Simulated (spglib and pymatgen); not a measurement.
Space group I4/mcm (No. 140); a = 5.072 Å, b = 5.072 Å, c = 4.103 Å, α = 90.00°, β = 90.00°, γ = 90.00°

```
atom  site  symmetry       x       y       z
----  ----  --------  ------  ------  ------
Mn      8h      m.2m  0.1635  0.3365  0.0000
B       4a       422  0.0000  0.0000  0.2500
```

Q: Describe the stacking of atomic layers parallel to (001) and the surface mesh of an ideal cut.

A: Surface mesh 5.072 Å × 5.072 Å, angle 90.0°, area 25.73 Å². The stacking repeats (up to a lateral shift) every 2.051 Å. Layers (atoms within 0.1 Å grouped), per mesh:

```json
[
 {"layer": "1", "height (Å)": "0.00", "atoms": "B2", "gap to next (Å)": "1.03"},
 {"layer": "2", "height (Å)": "1.03", "atoms": "Mn4", "gap to next (Å)": "1.03"}
]
```

Structure: Materials Project mp-20318, relaxed with DFT. Analysis: spglib and pymatgen, 0.01 Å.
